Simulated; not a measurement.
# Ag(110) / 3 layers Ir(110) / Ag(110): resistance against film thickness, part 2 of 3

Aim: what a thin film of another metal adds to the resistance, first Ag(110) / 3 layers Ir(110) / Ag(110).

unnamed code; plane-wave DFT, PBE, PAW files; ballistic transport by layer matching (Landauer), zero bias; PAW set soft_1 (the session's first sound run).

So far. Step 2 (With 3 layers): The lead's potential steps by 0.2 meV from period to period, small in itself. The program estimates the junction's conductance to 7.6 % from the k-mesh, 0.9 % from the leads' distance from neutral and 0.2 % from their steps.

### Step 3. With 5 layers, k-mesh 13×9×1, film layers 5

The stack now holds 5 film layers; the k-mesh follows the cell, and the energies span -0.27 to 0.27 eV.

System of this step: Ag(110) / 5 layers Ir(110) / Ag(110). The cell holds 18 atoms: 13 Ag and 5 Ir. Cell: a = 2.889 Å, b = 4.086 Å, c = 24.773 Å, α = 90.0°, β = 90.0°, γ = 90.0°. It derives from Ag and Ir. Regions: lead, 13 atoms (13 Ag); films, 5 atoms (5 Ir). The structure is stacked along c, and the current runs across the ab planes.

The input, input.yaml:

```yaml
crystal:
  lattice:
    - [2.8893797293, 0.0, 0.0]
    - [0.0, 4.0862, 0.0]
    - [0.0, 0.0, 24.7730241035]
  atoms:
    - { symbol: Ag, position: [0.0, 0.0, 0.0291585286] }
    - { symbol: Ag, position: [0.5, 0.5, 0.0874755859] }
    - { symbol: Ag, position: [0.0, 0.0, 0.1457926431] }
    - { symbol: Ag, position: [0.5, 0.5, 0.2041097003] }
    - { symbol: Ag, position: [0.0, 0.0, 0.2624267576] }
    - { symbol: Ag, position: [0.5, 0.5, 0.3207438148] }
    - { symbol: Ir, position: [0.0, 0.0, 0.374090169] }
    - { symbol: Ir, position: [0.5, 0.5, 0.4224658202] }
    - { symbol: Ir, position: [0.0, 0.0, 0.4708414714] }
    - { symbol: Ir, position: [0.5, 0.5, 0.5192171226] }
    - { symbol: Ir, position: [0.0, 0.0, 0.5675927737] }
    - { symbol: Ag, position: [0.5, 0.5, 0.6209391279] }
    - { symbol: Ag, position: [0.0, 0.0, 0.6792561852] }
    - { symbol: Ag, position: [0.5, 0.5, 0.7375732424] }
    - { symbol: Ag, position: [0.0, 0.0, 0.7958902997] }
    - { symbol: Ag, position: [0.5, 0.5, 0.8542073569] }
    - { symbol: Ag, position: [0.0, 0.0, 0.9125244141] }
    - { symbol: Ag, position: [0.5, 0.5, 0.9708414714] }
kpoints:
  mp_grid: { grid: [13, 9, 1] }
hamiltonian:
  xc: pbe
  pseudopotentials: { kind: paw, paw: { folder: soft_1 } }
scf:
  occupations: { method: fermi_dirac, width: 0.1 }
output:
  transmission:
    leads: [[0, 1]]
    kmesh: [26, 18]
    e_range: [-0.27, 0.27]
    de: 0.036
  write_potential: true
  write_density: true
  volumetric_format: npy
```

Command:

```
$ dft run input.yaml --threads 4 --pin off --max-ram 8192MiB --backend cpu --events-out ev --progress --plain --runs-dir out
```

Numbers of over 12 decimals in the logs are rounded to 6 here.

What it wrote:

```text
[...]
Crystal: 18 atoms, lattice volume = 292.485 Å³
Basis set: ecut = 420 eV, 5703 PW (Γ)
Bands: 200, of which v1, the nominal top of the filled ones, is band 166 counted from 1 (165 counted from 0)
Symmetry: 8 space group operations
[...]
k-points: 35 of 117
[...]
--- Transmission ---
  basis      : 101 plane waves across, 37 finite elements along
  points     : 140, standing for a mesh of 26 x 18
[...]
filled         : 14.4 meV under the level at which it is neutral
    channels       : 1.382479e0 a spin
[...]
slowest decay  : 0.0602 /Å at (0.0769, 0.5000)
  junction   : crystal 0 to crystal 0, -0.70 to 22.63 Å
    transmission   : 6.033763e-1 a spin
[...]
resistance     : 1.3642e-3 Ω µm² beyond half of each lead's own
[key lines of the parts left out:]
SCF converged after 12 iterations
Free energy (F): -158358.424486 eV
Fermi energy:    19.256296 eV
```

Run time: 3.6 min. Hardware: 4 threads of Intel Xeon Platinum 8223CL at 3.00GHz (Skylake/Cascade Lake), shared host; peak memory 2.2 GiB; 14 min of CPU time.

Numbers from this step:

| Quantity | Value |
| --- | --- |
| free energy | -158358.4245 eV |
| energy at zero smearing | -158358.2511 eV |
| Fermi energy | 19.26 eV |
| step of the lead's potential | 4 meV |
| ballistic conductance of the lead | 9.03e14 S/m² |
| lead conductance per cell | 1.376 G₀ |
| conductance of the junction | 4.05e14 S/m² |
| junction conductance per cell | 0.6165 G₀ |
| estimated errors of the junction's conductance | 0.2, 0, 7.3, 3.1, 0 % (energy step, band edges, k-mesh, leads' steps, distance from neutral) |
| area resistance that the stack adds (contact term taken off, spin by spin) | 1.364 fΩ m² |

Per spin. Table of transmission, zone mean by energy, zero at the Fermi level:

| energy (eV) | transmission, zone mean |
| --- | --- |
| -0.270 | 0.651 |
| -0.234 | 0.641 |
| -0.198 | 0.664 |
| -0.162 | 0.646 |
| -0.126 | 0.662 |
| -0.090 | 0.628 |
| -0.054 | 0.612 |
| -0.018 | 0.626 |
| 0.018 | 0.603 |
| 0.054 | 0.627 |
| 0.090 | 0.634 |
| 0.126 | 0.648 |
| 0.162 | 0.662 |
| 0.198 | 0.648 |
| 0.234 | 0.663 |
| 0.270 | 0.684 |

The conductance of the junction is 4.0e14 S/m², 7.5 % under the 4.4e14 S/m² of the last finished run, within the error estimates, leads' steps apart, of 7.6 and 7.3 %.

### Step 4. With 6 layers, k-mesh 13×9×1, film layers 6

The stack now holds 6 film layers; the k-mesh follows the cell, and the energies span -0.27 to 0.27 eV.

System of this step: Ag(110) / 6 layers Ir(110) / Ag(110). The cell holds 18 atoms: 12 Ag and 6 Ir. Cell: a = 2.889 Å, b = 4.086 Å, c = 24.527 Å, α = 90.0°, β = 90.0°, γ = 90.0°. It derives from Ag and Ir. Regions: lead, 12 atoms (12 Ag); films, 6 atoms (6 Ir). The structure is stacked along c, and the current runs across the ab planes.

input.yaml, the sections that differ from step 3:

```yaml
crystal:
  lattice:
    - [2.8893797293, 0.0, 0.0]
    - [0.0, 4.0862, 0.0]
    - [0.0, 0.0, 24.5267454114]
  atoms:
    - { symbol: Ag, position: [0.0, 0.0, 0.0294513161] }
    - { symbol: Ag, position: [0.5, 0.5, 0.0883539483] }
    - { symbol: Ag, position: [0.0, 0.0, 0.1472565806] }
    - { symbol: Ag, position: [0.5, 0.5, 0.2061592128] }
    - { symbol: Ag, position: [0.0, 0.0, 0.265061845] }
    - { symbol: Ag, position: [0.5, 0.5, 0.3239644772] }
    - { symbol: Ir, position: [0.0, 0.0, 0.3778464945] }
    - { symbol: Ir, position: [0.5, 0.5, 0.4267078967] }
    - { symbol: Ir, position: [0.0, 0.0, 0.4755692989] }
    - { symbol: Ir, position: [0.5, 0.5, 0.5244307011] }
    - { symbol: Ir, position: [0.0, 0.0, 0.5732921033] }
    - { symbol: Ir, position: [0.5, 0.5, 0.6221535055] }
    - { symbol: Ag, position: [0.0, 0.0, 0.6760355228] }
    - { symbol: Ag, position: [0.5, 0.5, 0.734938155] }
    - { symbol: Ag, position: [0.0, 0.0, 0.7938407872] }
    - { symbol: Ag, position: [0.5, 0.5, 0.8527434194] }
    - { symbol: Ag, position: [0.0, 0.0, 0.9116460517] }
    - { symbol: Ag, position: [0.5, 0.5, 0.9705486839] }
# kpoints, hamiltonian, scf, output: as in step 3
```

What it wrote:

```text
[...]
Crystal: 18 atoms, lattice volume = 289.577 Å³
Basis set: ecut = 420 eV, 5657 PW (Γ)
Bands: 198, of which v1, the nominal top of the filled ones, is band 165 counted from 1 (164 counted from 0)
Symmetry: 8 space group operations
[...]
k-points: 35 of 117
[...]
--- Transmission ---
  basis      : 101 plane waves across, 37 finite elements along
  points     : 140, standing for a mesh of 26 x 18
[...]
filled         : 26.6 meV over the level at which it is neutral
    channels       : 1.386752e0 a spin
[...]
slowest decay  : 0.0750 /Å at (0.0769, 0.5000)
  junction   : crystal 0 to crystal 0, 0.70 to 23.78 Å
    transmission   : 6.538527e-1 a spin
[...]
resistance     : 1.2485e-3 Ω µm² beyond half of each lead's own
[key lines of the parts left out:]
SCF converged after 12 iterations
Free energy (F): -162704.072219 eV
Fermi energy:    19.709153 eV
```

It took 3.6 min on 4 threads; peak memory 2.2 GiB.

Numbers from this step:

* free energy: -162704.0722 eV
* energy at zero smearing: -162703.8823 eV
* Fermi energy: 19.71 eV
* step of the lead's potential: 3.6 meV
* ballistic conductance of the lead: 9.06e14 S/m²
* lead conductance per cell: 1.381 G₀
* conductance of the junction: 4.25e14 S/m²
* junction conductance per cell: 0.6479 G₀
* estimated errors of the junction's conductance: 0, 0, 7.1, 3.4, 0.4 % (energy step, band edges, k-mesh, leads' steps, distance from neutral)
* area resistance that the stack adds (contact term taken off, spin by spin): 1.248 fΩ m²

Per spin. Table of transmission, zone mean by energy, zero at the Fermi level:

| energy (eV) | transmission, zone mean |
| --- | --- |
| -0.270 | 0.663 |
| -0.234 | 0.661 |
| -0.198 | 0.651 |
| -0.162 | 0.638 |
| -0.126 | 0.640 |
| -0.090 | 0.643 |
| -0.054 | 0.647 |
| -0.018 | 0.645 |
| 0.018 | 0.654 |
| 0.054 | 0.647 |
| 0.090 | 0.667 |
| 0.126 | 0.671 |
| 0.162 | 0.661 |
| 0.198 | 0.667 |
| 0.234 | 0.658 |
| 0.270 | 0.649 |

The conductance of the junction is 4.3e14 S/m², 5.1 % over the 4.0e14 S/m² of the last finished run, within the error estimates, leads' steps apart, of 7.3 and 7.1 %.

### Step 5. With 8 layers, k-mesh 13×9×1, film layers 8

The stack now holds 8 film layers; the k-mesh follows the cell, and the energies span -0.27 to 0.27 eV.

System of this step: Ag(110) / 8 layers Ir(110) / Ag(110). The cell holds 20 atoms: 12 Ag and 8 Ir. Cell: a = 2.889 Å, b = 4.086 Å, c = 26.924 Å, α = 90.0°, β = 90.0°, γ = 90.0°. It derives from Ag and Ir. Regions: lead, 12 atoms (12 Ag); films, 8 atoms (8 Ir). The structure is stacked along c, and the current runs across the ab planes.

input.yaml, the sections that differ from step 4:

```yaml
crystal:
  lattice:
    - [2.8893797293, 0.0, 0.0]
    - [0.0, 4.0862, 0.0]
    - [0.0, 0.0, 26.9235677567]
  atoms:
    - { symbol: Ag, position: [0.0, 0.0, 0.0268294655] }
    - { symbol: Ag, position: [0.5, 0.5, 0.0804883965] }
    - { symbol: Ag, position: [0.0, 0.0, 0.1341473275] }
    - { symbol: Ag, position: [0.5, 0.5, 0.1878062585] }
    - { symbol: Ag, position: [0.0, 0.0, 0.2414651895] }
    - { symbol: Ag, position: [0.5, 0.5, 0.2951241205] }
    - { symbol: Ir, position: [0.0, 0.0, 0.3442093878] }
    - { symbol: Ir, position: [0.5, 0.5, 0.3887209913] }
    - { symbol: Ir, position: [0.0, 0.0, 0.4332325948] }
    - { symbol: Ir, position: [0.5, 0.5, 0.4777441983] }
    - { symbol: Ir, position: [0.0, 0.0, 0.5222558017] }
    - { symbol: Ir, position: [0.5, 0.5, 0.5667674052] }
    - { symbol: Ir, position: [0.0, 0.0, 0.6112790087] }
    - { symbol: Ir, position: [0.5, 0.5, 0.6557906122] }
    - { symbol: Ag, position: [0.0, 0.0, 0.7048758795] }
    - { symbol: Ag, position: [0.5, 0.5, 0.7585348105] }
    - { symbol: Ag, position: [0.0, 0.0, 0.8121937415] }
    - { symbol: Ag, position: [0.5, 0.5, 0.8658526725] }
    - { symbol: Ag, position: [0.0, 0.0, 0.9195116035] }
    - { symbol: Ag, position: [0.5, 0.5, 0.9731705345] }
# kpoints, hamiltonian, scf, output: as in step 4
```

What it wrote:

```text
[...]
Crystal: 20 atoms, lattice volume = 317.875 Å³
Basis set: ecut = 420 eV, 6213 PW (Γ)
Bands: 219, of which v1, the nominal top of the filled ones, is band 182 counted from 1 (181 counted from 0)
Symmetry: 8 space group operations
[...]
k-points: 35 of 117
[...]
--- Transmission ---
  basis      : 101 plane waves across, 42 finite elements along
  points     : 140, standing for a mesh of 26 x 18
[...]
filled         : 23.6 meV under the level at which it is neutral
    channels       : 1.382479e0 a spin
[...]
slowest decay  : 0.0560 /Å at (0.0769, 0.5000)
  junction   : crystal 0 to crystal 0, 0.70 to 26.18 Å
    transmission   : 6.032053e-1 a spin
[...]
resistance     : 1.4306e-3 Ω µm² beyond half of each lead's own
[key lines of the parts left out:]
SCF converged after 12 iterations
Free energy (F): -186576.522387 eV
Fermi energy:    20.203726 eV
```

Run time: 4.3 min. Hardware: 4 threads; peak memory 2.5 GiB.

This step gave:

- free energy: -186576.5224 eV
- energy at zero smearing: -186576.3031 eV
- Fermi energy: 20.20 eV
- step of the lead's potential: 3.2 meV
- ballistic conductance of the lead: 9.02e14 S/m²
- estimated errors of the lead's conductance: 0, 4.7, 0.3 % (band edges, k-mesh, distance from neutral)
- lead conductance per cell: 1.375 G₀
- conductance of the junction: 3.94e14 S/m²
- junction conductance per cell: 0.6001 G₀
- estimated errors of the junction's conductance: 0.3, 0, 8.7, 970.1, 1.1 % (energy step, band edges, k-mesh, leads' steps, distance from neutral)
- area resistance that the stack adds (contact term taken off, spin by spin): 1.431 fΩ m²

Per spin. Transmission, zone mean against energy, zero at the Fermi level:

| energy (eV) | transmission, zone mean |
| --- | --- |
| -0.270 | 0.677 |
| -0.234 | 0.629 |
| -0.198 | 0.596 |
| -0.162 | 0.609 |
| -0.126 | 0.587 |
| -0.090 | 0.583 |
| -0.054 | 0.593 |
| -0.018 | 0.593 |
| 0.018 | 0.603 |
| 0.054 | 0.608 |
| 0.090 | 0.641 |
| 0.126 | 0.622 |
| 0.162 | 0.655 |
| 0.198 | 0.631 |
| 0.234 | 0.638 |
| 0.270 | 0.642 |

The conductance of the junction is 3.9e14 S/m², 7.4 % under the 4.3e14 S/m² of the last finished run, within the error estimates, leads' steps apart, of 7.1 and 8.7 %. The estimate from the leads' steps, 970 %, is larger still.

### Step 6. With 10 layers, k-mesh 13×9×1, film layers 10

The stack now holds 10 film layers; the k-mesh follows the cell, and the energies span -0.27 to 0.27 eV.

System of this step: Ag(110) / 10 layers Ir(110) / Ag(110). The cell holds 22 atoms: 12 Ag and 10 Ir. Cell: a = 2.889 Å, b = 4.086 Å, c = 29.320 Å, α = 90.0°, β = 90.0°, γ = 90.0°. It derives from Ag and Ir. Regions: lead, 12 atoms (12 Ag); films, 10 atoms (10 Ir). The structure is stacked along c, and the current runs across the ab planes.

input.yaml, the sections that differ from step 5:

```yaml
crystal:
  lattice:
    - [2.8893797293, 0.0, 0.0]
    - [0.0, 4.0862, 0.0]
    - [0.0, 0.0, 29.3203901019]
  atoms:
    - { symbol: Ag, position: [0.0, 0.0, 0.0246362661] }
    - { symbol: Ag, position: [0.5, 0.5, 0.0739087983] }
    - { symbol: Ag, position: [0.0, 0.0, 0.1231813304] }
    - { symbol: Ag, position: [0.5, 0.5, 0.1724538626] }
    - { symbol: Ag, position: [0.0, 0.0, 0.2217263948] }
    - { symbol: Ag, position: [0.5, 0.5, 0.270998927] }
    - { symbol: Ir, position: [0.0, 0.0, 0.3160716737] }
    - { symbol: Ir, position: [0.5, 0.5, 0.3569446351] }
    - { symbol: Ir, position: [0.0, 0.0, 0.3978175965] }
    - { symbol: Ir, position: [0.5, 0.5, 0.4386905579] }
    - { symbol: Ir, position: [0.0, 0.0, 0.4795635193] }
    - { symbol: Ir, position: [0.5, 0.5, 0.5204364807] }
    - { symbol: Ir, position: [0.0, 0.0, 0.5613094421] }
    - { symbol: Ir, position: [0.5, 0.5, 0.6021824035] }
    - { symbol: Ir, position: [0.0, 0.0, 0.6430553649] }
    - { symbol: Ir, position: [0.5, 0.5, 0.6839283263] }
    - { symbol: Ag, position: [0.0, 0.0, 0.729001073] }
    - { symbol: Ag, position: [0.5, 0.5, 0.7782736052] }
    - { symbol: Ag, position: [0.0, 0.0, 0.8275461374] }
    - { symbol: Ag, position: [0.5, 0.5, 0.8768186696] }
    - { symbol: Ag, position: [0.0, 0.0, 0.9260912017] }
    - { symbol: Ag, position: [0.5, 0.5, 0.9753637339] }
# kpoints, hamiltonian, scf, output: as in step 5
```

What it wrote:

```text
[...]
Crystal: 22 atoms, lattice volume = 346.174 Å³
Basis set: ecut = 420 eV, 6769 PW (Γ)
Bands: 239, of which v1, the nominal top of the filled ones, is band 199 counted from 1 (198 counted from 0)
Symmetry: 8 space group operations
[...]
k-points: 35 of 117
[...]
--- Transmission ---
  basis      : 101 plane waves across, 47 finite elements along
  points     : 140, standing for a mesh of 26 x 18
[...]
filled         : 42.7 meV over the level at which it is neutral
    channels       : 1.386752e0 a spin
[...]
slowest decay  : 0.0800 /Å at (0.0769, 0.5000)
  junction   : crystal 0 to crystal 0, 0.70 to 28.57 Å
    transmission   : 5.579038e-1 a spin
[...]
resistance     : 1.5591e-3 Ω µm² beyond half of each lead's own
[key lines of the parts left out:]
SCF converged after 12 iterations
Free energy (F): -210448.914340 eV
Fermi energy:    20.701195 eV
```

The job ended after 5.3 min (4 threads; peak memory 2.9 GiB; 19 min of CPU time).

Numbers from this step:

```
free energy                                                                : -210448.9143 eV
energy at zero smearing                                                    : -210448.6521 eV
Fermi energy                                                               : 20.70 eV
ballistic conductance of the lead                                          : 9.07e14 S/m²
estimated errors of the lead's conductance                                 : 0, 4.8, 0.3 % (band edges, k-mesh, distance from neutral)
lead conductance per cell                                                  : 1.382 G₀
conductance of the junction                                                : 3.76e14 S/m²
junction conductance per cell                                              : 0.5725 G₀
estimated errors of the junction's conductance                             : 0.1, 0, 8.9, 4, 0.3 % (energy step, band edges, k-mesh, leads' steps, distance from neutral)
area resistance that the stack adds (contact term taken off, spin by spin) : 1.559 fΩ m²
```

Per spin. Table of transmission, zone mean by energy, zero at the Fermi level:

| energy (eV) | transmission, zone mean |
| --- | --- |
| -0.270 | 0.527 |
| -0.234 | 0.499 |
| -0.198 | 0.548 |
| -0.162 | 0.563 |
| -0.126 | 0.575 |
| -0.090 | 0.584 |
| -0.054 | 0.549 |
| -0.018 | 0.589 |
| 0.018 | 0.558 |
| 0.054 | 0.595 |
| 0.090 | 0.624 |
| 0.126 | 0.618 |
| 0.162 | 0.618 |
| 0.198 | 0.619 |
| 0.234 | 0.635 |
| 0.270 | 0.608 |

The conductance of the junction is 3.8e14 S/m², 4.6 % under the 3.9e14 S/m² of the last finished run, within the error estimates, leads' steps apart, of 8.7 and 8.9 %.

### Step 7. Cost and result by level

Times are for 4 threads of Intel Xeon Platinum 8223CL at 3.00GHz (Skylake/Cascade Lake), shared host. The series side by side:

| no. | film layers | area resistance that the stack adds (contact term taken off, spin by spin) (fΩ m²) | conductance of the junction (S/m²) | time | memory (GiB) |
| --- | --- | --- | --- | --- | --- |
| 1 | 3 | 1.183 | 4.37e14 | 7.1 min | 2.6 |
| 2 | 5 | 1.364 | 4.05e14 | 3.6 min | 2.2 |
| 3 | 6 | 1.248 | 4.25e14 | 3.6 min | 2.2 |
| 4 | 8 | 1.431 | 3.94e14 | 4.3 min | 2.5 |
| 5 | 10 | 1.559 | 3.76e14 | 5.3 min | 2.9 |

(Continued in part 3 of 3.)

[Logs are printed without paths, hosts, clocks, repeated set-up lines and the standing remarks that a program may print on its own settings, such as how far it seeks lower states.]

[Hosts, paths, dates, database ids (printed as entryN), source tags and the programs' standing remarks are cut or masked in the printed files.]
